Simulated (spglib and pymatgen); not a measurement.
**Mn2Ga5 in P4/mbm**

Space group P4/mbm (No. 127); a = b = 8.847 Å, c = 2.702 Å, α = β = γ = 90.00°

| atom | site | symmetry | x | y | z |
|---|---|---|---|---|---|
| Mn | 4h | m.2m | 0.1786 | 0.3214 | 0.5000 |
| Ga | 2d | m.mm | 0.0000 | 0.5000 | 0.0000 |
| Ga | 8i | m.. | 0.2069 | 0.0648 | 0.0000 |

In the conventional cell, repeated periodically, the Mn atom at (0.1786, 0.3214, 0.5000) of the first cell is replaced by Sc; no atom relaxes.

Q: Which space group has the crystal after this change?

A: Orthorhombic, point group mm2 (order 4, from 16), Pearson symbol oS28. Sites in one of the equivalent settings:

Space group Amm2 (No. 38); a = 2.7019 Å, b = c = 12.5116 Å, α = β = γ = 90.00°

| atom | site | symmetry | x | y | z |
|---|---|---|---|---|---|
| Mn | 4e | m.. | 0.5000 | 0.3214 | 0.5000 |
| Mn | 2b | mm2 | 0.5000 | 0.5000 | 0.8214 |
| Sc | 2b | mm2 | 0.5000 | 0.5000 | 0.1786 |
| Ga | 2a | mm2 | 0.0000 | 0.0000 | 0.0000 |
| Ga | 2a | mm2 | 0.0000 | 0.0000 | 0.5000 |
| Ga | 4d | m.. | 0.0000 | 0.1142 | 0.1790 |
| Ga | 4d | m.. | 0.0000 | 0.3858 | 0.3210 |
| Ga | 4d | m.. | 0.0000 | 0.3210 | 0.1142 |
| Ga | 4d | m.. | 0.0000 | 0.1790 | 0.3858 |

The structure is the DFT-relaxed one (GGA, GGA+U or r2SCAN) of Materials Project entry mp-607225. Analysis: spglib and pymatgen, 0.01 Å.
